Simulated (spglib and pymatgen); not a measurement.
```cif
data_FeMn3
_chemical_formula_sum 'Mn3 Fe1'
_space_group_name_H-M_alt 'Pmmm'
_space_group_IT_number 47
_space_group_name_Hall '-P 2 2'
_cell_length_a 2.69297
_cell_length_b 3.76499
_cell_length_c 5.27738
_cell_angle_alpha 90.000
_cell_angle_beta 90.000
_cell_angle_gamma 90.000
loop_
_atom_site_label
_atom_site_type_symbol
_atom_site_symmetry_multiplicity
_atom_site_Wyckoff_symbol
_atom_site_fract_x
_atom_site_fract_y
_atom_site_fract_z
_atom_site_occupancy
Mn1 Mn 1 c 0.00000 0.00000 0.50000 1
Mn2 Mn 2 t 0.50000 0.50000 0.24608 1
Fe1 Fe 1 a 0.00000 0.00000 0.00000 1
```

List the strongest reflections for Co Kα radiation (λ = 1.79026 Å).

Simulated powder pattern, Co Kα, λ = 1.79026 Å (kinematic, ideal powder, no thermal factors, no anomalous dispersion; the 30 strongest lines at most, above 1 %, up to 2θ = 90°):

| 2θ (°) | d (Å) | I/Imax (%) | hkl |
|---|---|---|---|
| 48.24 | 2.190 | 100 | (110) |
| 48.94 | 2.161 | 96 | (012) |
| 56.71 | 1.885 | 60 | (102) |
| 56.78 | 1.882 | 30 | (020) |
| 83.33 | 1.346 | 9.4 | (200) |
| 84.45 | 1.332 | 36 | (122) |
| 85.45 | 1.319 | 8.8 | (004) |

Coordinates from mp-999545 of the Materials Project (computed, not measured). (spglib and pymatgen; tolerance 0.01 Å.)
